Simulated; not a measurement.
DFT, PBE, plane waves, the program's default PAW files, spin-polarised: Fe(100) slab of 4 layers, 1x1, S adatom, atoms displaced (Fe4S), unrelaxed, 5 atoms, spin-polarised from a ferromagnetic start (3 μB on Fe). Basis and mesh were picked for this test and aren't claimed converged.

cell: 2.87, 2.87, 15.90 Å; 90, 90, 90°
distance to the nearest atom: 2.01 to 2.45 Å
task: single point
k mesh: 8×8×1
hamiltonian.xc: pbe
kind of files: paw
scf.occupations.method: fermi_dirac
scf.occupations.width: 0.2 eV
output.forces: true
magnetization.spin_polarized: true
binding of workers (--pin): off
k-point pools (--kpoint-pools): 1
memory maximum (--max-ram): 8GiB
accuracy: medium (default)
basis.precision: auto (default)
basis.xc_grid: 2 (default)
scf.eigensolver.kind: auto (default)
scf.convergence.dr2_threshold: 1e-07 (default)
scf.lower_state_search: light (default)
k-points after symmetry (for each spin): 34
bands at the start: 52
electrons: 70
plane waves at Γ: 2545
cutoff (eV): 420
FFT grid: 20×20×108
symmetry operations: 1

Settings of this run: scf.mixing.algorithm = auto, scf.mixing.preconditioner = kerker, scf.algorithm = auto; 4 threads.

| iteration | dr2 (eV) | Hψ |
|---|---|---|
| 1 | 1.46e1 | 18586 |
| 2 | 1.28e1 | 4672 |
| 3 | 5.52e0 | 5538 |
| 4 | 1.85e0 | 5570 |
| 5 | 9.43e-1 | 4419 |
| 6 | 3.89e-1 | 4650 |
| 7 | 4.93e-1 | 5082 |
| 8 | 2.15e-1 | 4692 |
| 9 | 2.05e-1 | 5525 |
| 10 | 1.02e-1 | 5141 |
| 11 | 8.09e-2 | 4740 |
| 12 | 8.55e-2 | 5391 |
| 13 | 8.00e-2 | 4330 |
| 14 | 3.88e-2 | 4752 |
| … | … | … |
| 21 | 4.50e-4 | 3633 |
| 22 | 2.39e-4 | 3560 |
| 23 | 2.20e-4 | 3681 |
| 24 | 1.45e-4 | 3597 |
| 25 | 1.22e-4 | 3635 |
| 26 | 2.98e-5 | 3898 |
| 27 | 3.69e-5 | 5403 |
| 28 | 1.29e-5 | 5285 |
| … | … | … |
| 34 | 4.14e-7 | 6153 |
| 35 | 1.06e-7 | 4460 |
| 36 | 1.26e-8 | 5452 |
| 37 | 3.65e-8 | 11473 |
| 38 | 1.65e-8 | 11197 |
| 39 | 1.30e-7 | 6402 |
| 40 | 4.36e-8 | 4356 |
| 41 | 6.69e-9 | 8532 |

It converged after 41 SCF iterations.

**Question.** Which change of one setting makes this cycle converge in far fewer steps?

**Answer.** One answer among several that fit: scf.mixing.preconditioner = auto (default) (13 SCF iterations) or scf.mixing.preconditioner = ldos (13 SCF iterations), all else kept. The other changes of this size gave: scf.mixing.preconditioner = local_kerker (17); scf.mixing.preconditioner = none (23); scf.mixing.preconditioner = kerker_dos (37); scf.mixing.algorithm = broyden (41). In that run the program took: scf.mixing.algorithm MSR1, scf.mixing.preconditioner LDOS, scf.eigensolver.kind band_cg, --slots 4. The first change moves the result by: energy under 0.001 meV/atom, forces (largest component) 0.088 meV/Å, magnetization under 0.001 μB/atom, absolute magnetization under 0.001 μB/atom. Counts are of single runs.

Keys are those of the program.
